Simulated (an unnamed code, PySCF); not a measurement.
C3H12AlN, charge -1, doublet, at the geometry of the source list (a state made from the parent by changing its charge; the spin is typed, not shown lowest) (a gas-phase anion, which may not be bound at this level), with bond 15-14 at 1.8 times its length. Base run: CASSCF(5,5)/STO-3G in PySCF.

PySCF was given this input:
```python
from pyscf import gto, scf, mcscf
import numpy

mol = gto.Mole()
mol.atom = '''
    Al   -0.23610000    0.11270000    0.19390000
    C     0.07230000    2.07340000   -0.11480000
    H     0.88610000    2.32510000   -0.80270000
    H     0.30250000    2.59710000    0.81840000
    H    -0.81690000    2.56940000   -0.51580000
    C     0.42970000   -0.69240000    1.90890000
    H     0.91610000    0.04300000    2.55900000
    H     1.14550000   -1.51470000    1.79790000
    H    -0.39670000   -1.10230000    2.49850000
    C    -1.80320000   -0.75890000   -0.70930000
    H    -2.58270000   -0.02880000   -0.95100000
    H    -2.28700000   -1.50110000   -0.06590000
    H    -1.58370000   -1.27780000   -1.64780000
    N     1.29800000   -0.62210000   -1.08410000
    H     1.45280000   -2.43578000   -0.92732000
    H     2.18600000   -0.19690000   -0.83720000
    H     1.08610000   -0.39630000   -2.05090000
'''
mol.basis = 'sto-3g'
mol.charge = -1
mol.spin = 1
mol.verbose = 4
mol.build()

mf = scf.ROHF(mol)
mf.kernel()
mc = mcscf.CASSCF(mf, 5, 5)
mc.fix_spin_(ss=0.75)
mc.kernel()
occ = numpy.linalg.eigvalsh(mc.fcisolver.make_rdm1(mc.ci, mc.ncas, mc.nelecas))[::-1]
ss = mc.fcisolver.spin_square(mc.ci, mc.ncas, mc.nelecas)[0]
print('natural occupations', occ.round(4), ' <S^2>', round(ss, 4))
```

Programs used: unnamed code, PySCF; a row that names a program was run with it.

The base run was repeated with changes; each row names its change, and settings that it needs were set with it.

```json
[
 {"change": "base", "ΔE vs base (kcal/mol)": "0.000", "natural occupations": "1.98 1.98 1.00 0.02 0.02", "<S^2> of the state": "0.75", "outcome": "converged"},
 {"change": "solver = newton", "ΔE vs base (kcal/mol)": "0.000", "natural occupations": "1.98 1.98 1.00 0.02 0.02", "<S^2> of the state": "0.75", "outcome": "converged"},
 {"change": "active space = 3 electrons, 5 orbitals", "ΔE vs base (kcal/mol)": "13.08", "natural occupations": "1.98 1.00 0.01 0.00 0.00", "<S^2> of the state": "0.75", "outcome": "converged"},
 {"change": "state_average = 2 states", "ΔE vs base (kcal/mol)": "11.78", "natural occupations": "-", "<S^2> of the state": "-", "outcome": "converged"},
 {"change": "conv_tol = 1e-5", "ΔE vs base (kcal/mol)": "0.000", "natural occupations": "1.98 1.98 1.00 0.02 0.02", "<S^2> of the state": "0.75", "outcome": "converged"},
 {"change": "orbitals = fixed (CASCI)", "ΔE vs base (kcal/mol)": "15.99", "natural occupations": "2.00 1.99 1.00 0.01 0.00", "<S^2> of the state": "0.75", "outcome": "converged"},
 {"change": "active space = 7 electrons, 6 orbitals", "ΔE vs base (kcal/mol)": "4.74", "natural occupations": "2.00 1.98 1.98 1.00 0.02 0.01", "<S^2> of the state": "0.75", "outcome": "converged"},
 {"change": "active space = 7 electrons, 7 orbitals", "ΔE vs base (kcal/mol)": "-", "natural occupations": "-", "<S^2> of the state": "-", "outcome": "not converged"},
 {"change": "active space = 9 electrons, 8 orbitals", "ΔE vs base (kcal/mol)": "-2.88", "natural occupations": "2.00 1.98 1.98 1.98 1.00 0.03 0.02 0.01", "<S^2> of the state": "0.75", "outcome": "converged"},
 {"change": "code = unnamed", "ΔE vs base (kcal/mol)": "-4.24", "natural occupations": "-", "<S^2> of the state": "-", "outcome": "converged"},
 {"change": "orbitals = fixed (CASCI); correction = SC-NEVPT2", "ΔE vs base (kcal/mol)": "-132.8", "natural occupations": "2.00 1.99 1.00 0.01 0.00", "<S^2> of the state": "0.75", "outcome": "converged"}
]
```

Active orbitals are taken around the Fermi level unless the row says otherwise; CASSCF can end in different local minima, and two programs can end on different orbitals. State-averaged rows give the lowest state.

Open shells are given as the SCF converged; they aren't shown to be the lowest states, and a large step between rows can be another state.

A gas-phase anion may not be bound at this level; its values then depend on the basis.
